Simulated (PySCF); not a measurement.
Gas-phase reaction: 2 CF3 → 3 F2 + 2 C

Energies from PySCF (xtb for GFN2), thermal terms from the rigid-rotor harmonic-oscillator model, ideal gas at 1 bar. The comparison is the NASA 1993 polynomial table, which mixes measured and estimated data. † marks an energy on the PBE0/def2-TZVP geometry and frequencies; other levels use their own. MP2 and CCSD(T) freeze the core. Open shells (unrestricted): CF3 (multiplicity 2), C (multiplicity 3, electronic degeneracy 9); the rest are closed-shell singlets. GFN2 has no spin-polarisation term. Spin-orbit splitting is ignored; it lowers the true energy and changes the entropy of C. B3LYP is the form with VWN-RPA correlation. MP2 isn't extrapolated to the basis-set limit; its ΔH°(298 K) is 2469.0 kJ in def2-SVP and 2452.5 kJ in def2-TZVPP. CCSD(T) isn't extrapolated to the basis-set limit; its ΔH°(298 K) is 2353.0 kJ in def2-SVP and 2332.3 kJ in def2-TZVPP. The harmonic model lacks anharmonicity and excited electronic states, which grow with temperature; levels with a mode under 35 cm⁻¹ are left out. The table's entry may be an old estimate for CF3 (not checked at source).

| level | ΔH°(298 K), kJ | minus table | ΔG°(2500 K), kJ |
|---|---|---|---|
| table | 2373.9 | - | 1350.2 |
| B3LYP/def2-TZVP† | 2376.2 | 2.3 | 1365.4 |
| BLYP/def2-TZVP† | 2308.1 | -65.8 | 1297.3 |
| CCSD(T)/def2-SVP† | 2353.0 | -20.9 | 1342.2 |
| CCSD(T)/def2-TZVPP† | 2332.3 | -41.6 | 1321.5 |
| GFN2-xTB | 2478.0 | 104.1 | 1473.1 |
| HF/def2-TZVP† | 2277.1 | -96.8 | 1266.3 |
| M06-2X/def2-TZVP† | 2463.8 | 89.9 | 1453.0 |
| MP2/def2-TZVPP† | 2452.5 | 78.6 | 1441.7 |
| PBE0/def2-QZVP† | 2467.5 | 93.6 | 1456.7 |
| PBE0/def2-TZVP | 2463.4 | 89.5 | 1452.6 |
| ωB97M-V/def2-TZVP† | 2398.2 | 24.3 | 1387.4 |
